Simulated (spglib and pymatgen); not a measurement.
**Ba(CdGe)2 structure problem**

Ba(CdGe)$_{2}$: tetragonal, a = 4.7389 Å, b = 4.7389 Å, c = 11.2704 Å, α = 90.00°, β = 90.00°, γ = 90.00°.

Question: Give the spacings of the planes (2 3 -2) and (-1 1 0) and the angle between them.

Answer: d(2 3 -2) = 1.280 Å, d(-1 1 0) = 3.351 Å, angle between normals 79.0°; both lie in the zone [225].

Question: Compute d for (2 -1 0) and (2 1 -2) and their interplanar angle.

Answer: d(2 -1 0) = 2.119 Å, d(2 1 -2) = 1.984 Å, angle between normals 55.8°; both lie in the zone [122].

Question: Compute d for (2 3 -2) and (010) and their interplanar angle.

Answer: d(2 3 -2) = 1.280 Å, d(010) = 4.739 Å, angle between normals 35.9°; both lie in the zone [101].

Coordinates from mp-1069712 of the Materials Project (computed, not measured). By spglib and pymatgen, symprec 0.01 Å.
